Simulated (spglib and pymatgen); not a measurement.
# Pr2Ga12Ni in P4/nbm

```cif
data_Ga24Ni2Pr4
_chemical_formula_sum 'Pr4 Ga24 Ni2'
_space_group_name_H-M_alt 'P4/nbm :1'
_space_group_IT_number 125
_space_group_name_Hall 'P 4 2 -1ab'
_cell_length_a 6.04813
_cell_length_b 6.04813
_cell_length_c 15.68169
_cell_angle_alpha 90.000
_cell_angle_beta 90.000
_cell_angle_gamma 90.000
loop_
_space_group_symop_operation_xyz
  'x, y, z'
  '-y, x, z'
  '-x, -y, z'
  'y, -x, z'
  'x, -y, -z'
  '-y, -x, -z'
  '-x, y, -z'
  'y, x, -z'
  '-x+1/2, -y+1/2, -z'
  'y+1/2, -x+1/2, -z'
  'x+1/2, y+1/2, -z'
  '-y+1/2, x+1/2, -z'
  '-x+1/2, y+1/2, z'
  'y+1/2, x+1/2, z'
  'x+1/2, -y+1/2, z'
  '-y+1/2, -x+1/2, z'
loop_
_atom_site_label
_atom_site_type_symbol
_atom_site_symmetry_multiplicity
_atom_site_Wyckoff_symbol
_atom_site_fract_x
_atom_site_fract_y
_atom_site_fract_z
_atom_site_occupancy
Pr1 Pr 4 h 0.00000 0.50000 0.24668 1
Ga1 Ga 4 g 0.00000 0.00000 0.18274 1
Ga2 Ga 4 g 0.00000 0.00000 0.33968 1
Ga3 Ga 8 m 0.25095 0.24905 0.08332 1
Ga4 Ga 8 m 0.17729 0.32271 0.42778 1
Ni1 Ni 2 c 0.00000 0.50000 0.00000 1
```

Task: Do the factor-group analysis of the Γ-point phonons.

Result: Point group 4/mmm, 30 atoms in the primitive cell, 90 modes. Γ = 7A1g + 4A2g + 2B1g + 6B2g + 13Eg + 4A1u + 8A2u + 5B1u + 2B2u + 13Eu. Acoustic: A2u + Eu. IR active: 7A2u + 12Eu. Raman active: 7A1g + 2B1g + 6B2g + 13Eg. Silent: 4A2g + 4A1u + 5B1u + 2B2u. (Labels as in phonopy's character tables, standard setting.)

Coordinates from mp-1194385 of the Materials Project (computed, not measured). By spglib and pymatgen, symprec 0.01 Å.
